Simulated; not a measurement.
# Preparing NaMoO3F (P2_1/m) as a host crystal

Before any defect goes in: NaMoO3F (P2_1/m) at rest, and how it screens a charge.

Program: an electronic-structure code. Level of theory: plane-wave PAW DFT, PBEsol; relaxation of the host's cell and atoms; PAW set soft_1, in the first sound run; inputs show where later runs differ. Results are calculated unless marked as measured.

### Step 1. The structure

Symmetry: P2_1/m, No. 11, monoclinic system. Conventional cell: a = 6.658 Å, b = 3.761 Å, c = 7.313 Å, α = 90.00°, β = 109.91°, γ = 90.00°. Nearest to Na lie 3 F at 2.35 to 2.36 Å and 3 O at 2.41 to 2.55 Å. Nearest to Mo lie 4 O at 1.73 to 1.98 Å and 1 F at 2.17 Å. Nearest to O lie 1 Mo at 1.75 Å and 2 Na at 2.55 Å. O has 1 Mo at 1.73 Å and 1 Na at 2.41 Å nearest. O has 2 Mo at 1.98 Å nearest. Nearest to F lie 1 Mo at 2.17 Å and 3 Na at 2.35 to 2.36 Å. Farther neighbours and most contacts between anions are not listed.

### Step 2. Host cell relaxation

Lattice and positions are set free, within the symmetry that the program keeps.

File cell/input.yaml:

```yaml
crystal:
  lattice:
    - [6.657781, 0.0, 0.0]
    - [0.0, 3.760762, 0.0]
    - [-2.490334, 0.0, 6.87586]
  atoms:
    - { symbol: Na, position: [0.911275, 0.25, 0.295097] }
    - { symbol: Na, position: [0.088725, 0.75, 0.704903] }
    - { symbol: Mo, position: [0.603107, 0.25, 0.713979] }
    - { symbol: Mo, position: [0.396893, 0.75, 0.286021] }
    - { symbol: O, position: [0.362131, 0.25, 0.760261] }
    - { symbol: O, position: [0.637869, 0.75, 0.239739] }
    - { symbol: O, position: [0.790683, 0.25, 0.945217] }
    - { symbol: O, position: [0.209317, 0.75, 0.054783] }
    - { symbol: O, position: [0.410678, 0.25, 0.372499] }
    - { symbol: O, position: [0.589322, 0.75, 0.627501] }
    - { symbol: F, position: [0.864098, 0.25, 0.599657] }
    - { symbol: F, position: [0.135902, 0.75, 0.400343] }
basis:
  ecutwfc: 420
  xc_grid: 2
hamiltonian:
  xc: pbesol
  pseudopotentials: { kind: paw, paw: { folder: soft_1 }, xc_functional: pbe }
kpoints:
  mp_grid: { grid: [5, 7, 4] }
scf:
  occupations: { method: fixed }
  max_iter: 100
relax:
  f_tol: 0.005
  max_steps: 60
  cell: {}
output:
  forces: true
  stress: true
checkpoint:
  write: "../cell.run"
  compress: false
  write_wavefunctions: false
  write_every: 100000
```

The run is started by

```sh
$ dft run input.yaml --threads 4 --pin off --max-ram 15073MiB --backend cpu --events-out ev --progress --plain --runs-dir out
```

Numbers of over 12 decimals in the logs are rounded to 6 here.

Output:

```text
[... repeated set-up lines and file paths are left out, and long positions are rounded to six places ...]
Engine: dft, aarch64-unknown-linux-gnu
Pseudopotentials: kind: paw
Pseudopotential: Na, paw, valence charge 9, recommended cutoff 420 eV (normal), soft_1/Na.paw
Pseudopotential: Mo, paw, valence charge 14, recommended cutoff 420 eV (normal), soft_1/Mo.paw
Pseudopotential: O, paw, valence charge 6, recommended cutoff 420 eV (normal), soft_1/O.paw
Pseudopotential: F, paw, valence charge 7, recommended cutoff 420 eV (normal), soft_1/F.paw
Functional definition: PBEsol
  exchange = pbesol_x
  correlation = pbesol_c
Crystal: 12 atoms, lattice volume = 172.160 Å³
Basis set: ecut = 420 eV, 3367 PW (Γ), exchange–correlation on 90×54×100 points (8 copies of the dense FFT grid, shifted against one another)
Bands: 60, of which v1, the nominal top of the filled ones, is band 48 counted from 1 (47 counted from 0)
Symmetry: 4 space group operations
Space group: P21/m (ITA 11), of the structure as read, at distance tolerance 5.6e-5 Å
k-points: 44 of 140
Non-local potential: Na, projectors of the file, l = 0: 3, l = 1: 2, l = 2: 1
Non-local potential: Mo, projectors of the file, l = 0: 3, l = 1: 2, l = 2: 2, l = 3: 1
Non-local potential: O, projectors of the file, l = 0: 2, l = 1: 2, l = 2: 1
Non-local potential: F, projectors of the file, l = 0: 2, l = 1: 2, l = 2: 1
PAW form: soft (Blöchl's): semilocal exchange-correlation on the pseudo side does not see the compensation charge
PAW frozen core: Na, regenerated for the run's functional, and the local potential with it (the file was generated under x = pbe(κ = 0.804, μ = 0.219515), c = pbe(β = 0.066725))
PAW frozen core: Mo, regenerated for the run's functional, and the local potential with it (the file was generated under x = pbe(κ = 0.804, μ = 0.219515), c = pbe(β = 0.066725))
PAW frozen core: O, regenerated for the run's functional, and the local potential with it (the file was generated under x = pbe(κ = 0.804, μ = 0.219515), c = pbe(β = 0.066725))
PAW frozen core: F, regenerated for the run's functional, and the local potential with it (the file was generated under x = pbe(κ = 0.804, μ = 0.219515), c = pbe(β = 0.066725))
PAW one-centre angular grid: Na, 110 points (default); XC on 64 Gauss nodes
PAW one-centre angular grid: Mo, 590 points (default); XC on 64 Gauss nodes
PAW one-centre angular grid: O, 110 points (default); XC on 64 Gauss nodes
PAW one-centre angular grid: F, 110 points (default); XC on 64 Gauss nodes
Initial density: superposition of atomic densities (chi_scale 0.1, normalization cell, long waves kept (reshape's long-wave potential 0.12 eV rms))
Initial wavefunctions: pseudopotential atomic-orbital guess
Functional: x = pbesol(κ = 0.804, μ = 0.123457), c = pbesol(β = 0.046)
SCF iter   1: F=—  HF=-17727.751239 eV  |F-HF|=—  |Δ(HF+E_count)|=         —  Δρ=1.45e-1  dr2=4.06e1  ethr=3.10e-3  ⟨swp⟩=4.0  Hψ=7915  notcnv=0  defer=273
preconditioner: auto → Resta (q_TF=auto, 2.475 Å⁻¹)  ε∞=4.5  [insulator: Δε(μ)=3.091 eV  Ē_g=12.125 eV  n_scr=44 (ndim 8)  ℏωp=22.6 eV  f_vac=0.065  ε∞_Penn≈4.5]
SCF iter   2: F=—  HF=-17720.654558 eV  |F-HF|=—  |Δ(HF+E_count)|=    7.10e0  Δρ=9.17e-2  dr2=1.25e1  ethr=3.10e-3  ⟨swp⟩=3.0  Hψ=5616  notcnv=0  defer=408
SCF iter   3: F=—  HF=-17718.993577 eV  |F-HF|=—  |Δ(HF+E_count)|=    1.66e0  Δρ=3.26e-2  dr2=2.55e0  ethr=3.10e-3  ⟨swp⟩=2.1  Hψ=4320  notcnv=0  defer=150
automatic band count: iteration 3 solves 57 bands in place of 60: the levels show a gap, and the empty bands left out lie too high to hold charge; the band table lists the bands solved (type scf.n_extra_bands for more)
SCF iter   4: F=—  HF=-17718.571378 eV  |F-HF|=—  |Δ(HF+E_count)|=   4.22e-1  Δρ=2.03e-2  dr2=7.07e-1  ethr=2.66e-3  ⟨swp⟩=3.0  Hψ=4575  notcnv=0  defer=263
automatic band count: iteration 4 solves 56 bands in place of 57: the levels show a gap, and the empty bands left out lie too high to hold charge; the band table lists the bands solved (type scf.n_extra_bands for more)
SCF iter   5: F=—  HF=-17718.412520 eV  |F-HF|=—  |Δ(HF+E_count)|=   1.59e-1  Δρ=6.66e-3  dr2=1.04e-1  ethr=7.37e-4  ⟨swp⟩=2.0  Hψ=3464  notcnv=0  defer=264
SCF iter   6: F=—  HF=-17718.406925 eV  |F-HF|=—  |Δ(HF+E_count)|=   5.59e-3  Δρ=5.75e-3  dr2=6.32e-2  ethr=1.08e-4  ⟨swp⟩=2.0  Hψ=3820  notcnv=0  defer=264
SCF iter   7: F=—  HF=-17718.399905 eV  |F-HF|=—  |Δ(HF+E_count)|=   7.02e-3  Δρ=1.92e-3  dr2=8.08e-3  ethr=6.58e-5  ⟨swp⟩=2.0  Hψ=3311  notcnv=0  defer=264
SCF iter   8: F=—  HF=-17718.400495 eV  |F-HF|=—  |Δ(HF+E_count)|=   5.90e-4  Δρ=1.02e-3  dr2=1.82e-3  ethr=8.41e-6  ⟨swp⟩=2.0  Hψ=3696  notcnv=0  defer=264
SCF iter   9: F=—  HF=-17718.400821 eV  |F-HF|=—  |Δ(HF+E_count)|=   3.27e-4  Δρ=3.73e-4  dr2=3.54e-4  ethr=1.89e-6  ⟨swp⟩=2.0  Hψ=3558  notcnv=0  defer=252
SCF iter  10: F=—  HF=-17718.400960 eV  |F-HF|=—  |Δ(HF+E_count)|=   1.39e-4  Δρ=1.25e-4  dr2=3.39e-5  ethr=3.69e-7  ⟨swp⟩=2.0  Hψ=3238  notcnv=0  defer=88
SCF iter  11: F=—  HF=-17718.400699 eV  |F-HF|=—  |Δ(HF+E_count)|=   2.62e-4  Δρ=6.52e-5  dr2=8.22e-6  ethr=3.53e-8  ⟨swp⟩=2.0  Hψ=4004  notcnv=0  defer=88
SCF iter  12: F=—  HF=-17718.400700 eV  |F-HF|=—  |Δ(HF+E_count)|=   1.45e-6  Δρ=3.24e-5  dr2=1.78e-6  ethr=8.56e-9  ⟨swp⟩=2.0  Hψ=3555  notcnv=0  defer=88
SCF iter  13: F=—  HF=-17718.400700 eV  |F-HF|=—  |Δ(HF+E_count)|=   8.20e-8  Δρ=8.93e-6  dr2=1.44e-7  ethr=1.85e-9  ⟨swp⟩=2.0  Hψ=3356  notcnv=0  defer=88
SCF iter  14: F=-17718.400700 eV  HF=-17718.400700 eV  |F-HF|=1.09e-8  |Δ(HF+E_count)|=   1.16e-7  Δρ=2.41e-6  dr2=1.54e-8  ethr=1.04e-10  ⟨swp⟩=4.0  Hψ=7767  notcnv=0
SCF 1 converged in 14 iterations: F = -17718.400700 eV  dr2 = 1.54e-8
  greatest PAW one-centre occupation: 0.999 electrons in one spin orbital (limit 2), on the Na atom at site 1 (counted from 0), in its partial waves of l = 0
relax step   1: F+E_penalty+E_count = -17718.40070035 eV  Δ(F+E_penalty+E_count) = +0.000e0 eV  max|allowed force component| = 1.330e0 eV/Å  Δτ_max = 0.0000 Å  P = -7.023 GPa  Ω = 172.160 Å³  (14 SCF iters, dr2 threshold 1.00e-7 eV, accepted)
[... the SCF cycles and remarks between the steps are left out from here to the last step ...]
relax step   2: F+E_penalty+E_count = -17718.61594044 eV  Δ(F+E_penalty+E_count) = -2.152e-1 eV  max|allowed force component| = 1.309e-1 eV/Å  Δτ_max = 0.0532 Å  P = -0.505 GPa  Ω = 165.622 Å³  energy of the carried Pulay correction = +1.426e-2 eV  (9 SCF iters, dr2 threshold 1.20e-6 eV, accepted)
relax step   3: F+E_penalty+E_count = -17718.62812399 eV  Δ(F+E_penalty+E_count) = -1.218e-2 eV  max|allowed force component| = 1.216e-1 eV/Å  Δτ_max = 0.0180 Å  P = +0.023 GPa  Ω = 164.087 Å³  energy of the carried Pulay correction = +1.769e-2 eV  (7 SCF iters, dr2 threshold 1.20e-6 eV, accepted)
relax step   4: F+E_penalty+E_count = -17718.63259516 eV  Δ(F+E_penalty+E_count) = -4.471e-3 eV  max|allowed force component| = 8.465e-2 eV/Å  Δτ_max = 0.0195 Å  P = +0.099 GPa  Ω = 163.568 Å³  energy of the carried Pulay correction = +1.886e-2 eV  (8 SCF iters, dr2 threshold 9.24e-7 eV, accepted)
relax step   5: F+E_penalty+E_count = -17718.63321103 eV  Δ(F+E_penalty+E_count) = -6.159e-4 eV  max|allowed force component| = 2.716e-2 eV/Å  Δτ_max = 0.0162 Å  P = +0.065 GPa  Ω = 163.763 Å³  energy of the carried Pulay correction = +1.842e-2 eV  (8 SCF iters, dr2 threshold 4.48e-7 eV, accepted)
relax step   6: F+E_penalty+E_count = -17718.63298435 eV  Δ(F+E_penalty+E_count) = +2.267e-4 eV  max|allowed force component| = 1.437e-2 eV/Å  Δτ_max = 0.0085 Å  P = +0.011 GPa  Ω = 163.987 Å³  energy of the carried Pulay correction = +1.792e-2 eV  (9 SCF iters, dr2 threshold 4.63e-8 eV, accepted)
relax step   7: F+E_penalty+E_count = -17718.63288107 eV  Δ(F+E_penalty+E_count) = +1.033e-4 eV  max|allowed force component| = 4.222e-3 eV/Å  Δτ_max = 0.0049 Å  P = +0.005 GPa  Ω = 164.070 Å³  energy of the carried Pulay correction = +1.773e-2 eV  (8 SCF iters, dr2 threshold 1.29e-8 eV, accepted)
relax step   8: F+E_penalty+E_count = -17718.61985389 eV  Δ(F+E_penalty+E_count) = +1.303e-2 eV  max|allowed force component| = 4.022e-3 eV/Å  Δτ_max = 0.0000 Å  P = -0.163 GPa  Ω = 164.070 Å³  stress off target by 1.84e-1 GPa  SCF on the basis re-selected at this cell (its energy is not comparable with the rows above)  (9 SCF iters)
relax step   9: F+E_penalty+E_count = -17718.62148922 eV  Δ(F+E_penalty+E_count) = -1.635e-3 eV  max|allowed force component| = 1.881e-2 eV/Å  Δτ_max = 0.0049 Å  P = +0.078 GPa  Ω = 163.462 Å³  energy of the carried Pulay correction = +1.353e-3 eV  (8 SCF iters, dr2 threshold 8.50e-8 eV, accepted)
relax step  10: F+E_penalty+E_count = -17718.62164837 eV  Δ(F+E_penalty+E_count) = -1.591e-4 eV  max|allowed force component| = 7.197e-3 eV/Å  Δτ_max = 0.0039 Å  P = -0.023 GPa  Ω = 163.429 Å³  energy of the carried Pulay correction = +1.430e-3 eV  (7 SCF iters, dr2 threshold 5.09e-8 eV, accepted)
relax step  11: F+E_penalty+E_count = -17718.62162293 eV  Δ(F+E_penalty+E_count) = +2.544e-5 eV  max|allowed force component| = 1.398e-3 eV/Å  Δτ_max = 0.0019 Å  P = -0.005 GPa  Ω = 163.447 Å³  energy of the carried Pulay correction = +1.387e-3 eV  (8 SCF iters, dr2 threshold 3.24e-9 eV, accepted)
iter 1 solved again at ethr=1.70e-7 eV; its pass at ethr=3.10e-3 eV (dr2=1.63e-4 eV) is discarded
SCF iter   1: F=—  HF=-17718.620456 eV  |F-HF|=—  |Δ(HF+E_count)|=         —  Δρ=2.93e-5  dr2=1.97e-7  ethr=1.70e-7  ⟨swp⟩=3.8  Hψ=14845  notcnv=0  defer=440
SCF iter   2: F=—  HF=-17718.620196 eV  |F-HF|=—  |Δ(HF+E_count)|=   2.60e-4  Δρ=1.39e-5  dr2=6.88e-8  ethr=2.05e-10  ⟨swp⟩=3.0  Hψ=5340  notcnv=0  defer=411
SCF iter   3: F=—  HF=-17718.620196 eV  |F-HF|=—  |Δ(HF+E_count)|=   6.65e-8  Δρ=6.70e-6  dr2=2.92e-8  ethr=7.16e-11  ⟨swp⟩=2.0  Hψ=3321  notcnv=0  defer=411
SCF iter   4: F=—  HF=-17718.620196 eV  |F-HF|=—  |Δ(HF+E_count)|=   1.32e-8  Δρ=2.43e-6  dr2=7.90e-9  ethr=3.04e-11  ⟨swp⟩=2.0  Hψ=3610  notcnv=0  defer=411
SCF iter   5: F=-17718.620196 eV  HF=-17718.620196 eV  |F-HF|=1.82e-11  |Δ(HF+E_count)|=  7.13e-10  Δρ=4.00e-7  dr2=1.17e-10  ethr=1.00e-12  ⟨swp⟩=4.0  Hψ=10103  notcnv=0
SCF 12 converged in 5 iterations: F = -17718.620196 eV  dr2 = 1.17e-10
relax step  12: F+E_penalty+E_count = -17718.62019628 eV  Δ(F+E_penalty+E_count) = +1.427e-3 eV  max|allowed force component| = 1.388e-3 eV/Å  Δτ_max = 0.0000 Å  P = -0.015 GPa  Ω = 163.447 Å³  stress off target by 2.29e-2 GPa  SCF on the basis re-selected at this cell (its energy is not comparable with the rows above)  (5 SCF iters)
basis re-selected at this cell: Δ(F+E_penalty+E_count) = +1.427e-3 eV, ΔP = -0.010 GPa vs the last step (what re-selecting the basis moved, of the pressure what is left beyond the Pulay correction that the steps carried, after the strain that the cell walked [...]
SCF converged after 5 iterations
Free energy (F): -17718.620196 eV
Harris-Foulkes:  -17718.620196 eV  (|F-HF|=1.82e-11)
Internal energy: -17718.620196 eV  (E = F + TS)
E sigma→0 (E₀):  -17718.620196 eV
Fermi energy:    3.717619 eV
--- Per-component energies (eV) ---
  E_band       = -1123.125076
  E_kinetic    = 2465.476761
  E_local      = -9942.639426  (includes V_loc(G=0)·N_el)
  E_nonlocal   = 1340.297807
  E_hartree    = 3597.287170
  E_xc         = -994.853152
  E_vxc        = -1266.495949  (∫ρ·V_xc dr)
  E_paw        = -8207.565843  (= ΣΔE_a)
  E_vpaw       = -914.344042  (= ΣTr[D̂ρ^β])
  E_aug_tail   = 0.006141  (compensation charges beyond the density's cutoff)
  E_ewald      = -5977.454255
  E_core_change = 0.824600  (= ΣΔE_core)
  E_smearing   = -0.000000  (= −TS)
  E_closure    = -0.000000  (closes the sum)
  Σ components = -17718.620196   (vs F -17718.620196, Δ=0.00e0)
--- Forces (eV/Å), atoms counted from 1 ---
  atom   1  Na    -0.00062551    -0.00000000     0.00070256
  atom   2  Na     0.00062551     0.00000000    -0.00070256
  atom   3  Mo    -0.00077410     0.00000000     0.00013417
  atom   4  Mo     0.00077410    -0.00000000    -0.00013417
  atom   5  O      0.00001041     0.00000000     0.00044994
  atom   6  O     -0.00001041    -0.00000000    -0.00044994
  atom   7  O     -0.00027780    -0.00000000    -0.00041637
  atom   8  O      0.00027780     0.00000000     0.00041637
  atom   9  O     -0.00007895     0.00000000    -0.00073980
  atom  10  O      0.00007895    -0.00000000     0.00073980
  atom  11  F      0.00138802    -0.00000000    -0.00133792
  atom  12  F     -0.00138802     0.00000000     0.00133792
  max |Σ_I F_I| component: 2.17e-19 eV/Å
--- Stress (GPa, compression-positive) ---
       -0.008040       0.000000      -0.008938
        0.000000      -0.020178       0.000000
       -0.008938       0.000000      -0.017535
  P = ⅓ Tr σ = -0.0153 GPa (-0.153 kbar)
--- Relaxed structure (10 steps of the walk, 10 accepted, 2 SCFs on fresh bases) ---
  F+E_penalty+E_count = -17718.62019628 eV   max|allowed force component| = 1.388e-3 eV/Å   (the final SCF, on the basis selected at the relaxed cell)
  cell:  # Å, volume = 163.4473 Å³
    - [6.525872, 2.973698974431647e-17, -0.040520]
    - [1.6797449634467578e-17, 3.683975, -1.4508993171955318e-17]
    - [-2.482841, -3.7650100093896616e-17, 6.814062]
  atoms:
    - { symbol: Na, position: [0.901114, 0.25, 0.294011] }
    - { symbol: Na, position: [0.098886, 0.75, 0.705989] }
    - { symbol: Mo, position: [0.605972, 0.25, 0.714695] }
    - { symbol: Mo, position: [0.394028, 0.75, 0.285305] }
    - { symbol: O, position: [0.358344, 0.25, 0.750288] }
    - { symbol: O, position: [0.641656, 0.75, 0.249712] }
    - { symbol: O, position: [0.789082, 0.25, 0.948214] }
    - { symbol: O, position: [0.210918, 0.75, 0.051786] }
    - { symbol: O, position: [0.407389, 0.25, 0.370896] }
    - { symbol: O, position: [0.592611, 0.75, 0.629104] }
    - { symbol: F, position: [0.863973, 0.25, 0.602693] }
    - { symbol: F, position: [0.136027, 0.75, 0.397307] }
```

It took 79 s on 4 threads of Arm Neoverse V1, shared host; peak memory 0.75 GiB; 5.1 min of CPU time.

Step by step:

```csv
step,energy less that of the first step (eV),largest force component (eV/Å),pressure (GPa),volume (Å³)
1,0.0000,1.3301,-7.02,172.16
2,-0.2152,0.1309,-0.51,165.62
3,-0.2274,0.1216,0.02,164.09
4,-0.2319,0.0847,0.10,163.57
5,-0.2325,0.0272,0.07,163.76
6,-0.2323,0.0144,0.01,163.99
7,-0.2322,0.0042,0.01,164.07
8,-0.2192,0.0040,-0.16,164.07
9,-0.2208,0.0188,0.08,163.46
10,-0.2209,0.0072,-0.02,163.43
11,-0.2209,0.0014,-0.01,163.45
12*,-0.2195,0.0014,-0.02,163.45
```

Relaxation steps marked * repeat the geometry before them on a plane-wave basis chosen anew for their cell, so energy and pressure can jump there. The log counts 2 steps on a newly chosen plane-wave basis, not all of them marked here; energy and pressure can jump at such steps.

The run keeps the 4 symmetry operations that it works with, so distortions that break them were not tested.

```csv
cell as run,before,after,change
a (Å),6.658,6.526,-2.0 %
b (Å),3.761,3.684,-2.0 %
c (Å),7.313,7.252,-0.8 %
β (°),109.91,110.38,+0.4 %
volume (Å³/atom),14.35,13.62,-5.1 %
```

The atoms that moved most (Å, as changes of fractional coordinates times the final cell):

```csv
atom,dx,dy,dz,length
O6,0.000,0.000,0.068,0.068
O5,0.000,0.000,-0.068,0.068
Na2,0.064,0.000,0.007,0.064
Na1,-0.064,0.000,-0.007,0.064
O7,-0.018,0.000,0.020,0.027
O8,0.018,0.000,-0.020,0.027
F12,0.008,0.000,-0.021,0.022
F11,-0.008,0.000,0.021,0.022
```

This step gave:

```yaml
pressure: -0.01525 GPa
```

The relaxation ends with a largest force component of 0.0014 eV/Å and a pressure of -0.02 GPa.

(Continued in part 2 of 3.)

[Logs are printed without paths, hosts, clocks, repeated set-up lines and the standing remarks that a program may print on its own settings, such as how far it seeks lower states.]

[Hosts, paths, dates, database ids (printed as entryN), source tags and the programs' standing remarks are cut or masked in the printed files.]

[Runs of the host that timed out are not shown.]

[For some hosts the program warned that the k-mesh of the response run may be too coarse for force constants and the static dielectric constant; such warnings are not always shown.]
